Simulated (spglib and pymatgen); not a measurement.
**Cs structure problem**

A powder of Cs is tetragonal.

Simulated powder pattern, Cu Kα, λ = 1.54184 Å (kinematic, ideal powder, no thermal factors, no anomalous dispersion; the 18 strongest lines at most, above 1 %, up to 2θ = 90°):

```
2θ (°)  I/Imax (%)
------  ----------
18.98           12
19.61          100
21.38           20
24.07           16
27.42          9.8
31.23           17
32.41          5.8
34.30           22
35.39           11
36.80           15
39.82           14
40.78          8.0
44.46          9.4
47.91          6.3
53.55          7.1
54.32          7.1
56.58           10
60.24          6.6
```

Index the lines and give the lattice centring and cell parameters.

Centring P, a = b = 10.457 Å, c = 9.056 Å, α = β = γ = 90.00°. Lines: 18.98° (210), 19.61° (201)+(002), 21.38° (211), 24.07° (220), 27.42° (212), 31.23° (222), 32.41° (321), 34.30° (203)+(400), 35.39° (410)+(213), 36.80° (411)+(322), 39.82° (421)+(402), 40.78° (412), 44.46° (431)+(214), 47.91° (432)+(521), 53.55° (205)+(404), 54.32° (414)+(611), 56.58° (621)+(602), 60.24° (542)+(434). The structure behind the pattern has space group P4₂/mbc (No. 135); the lines alone need not fix it.

Coordinates from mp-672241 of the Materials Project (computed, not measured). Analysis: spglib and pymatgen, 0.01 Å.
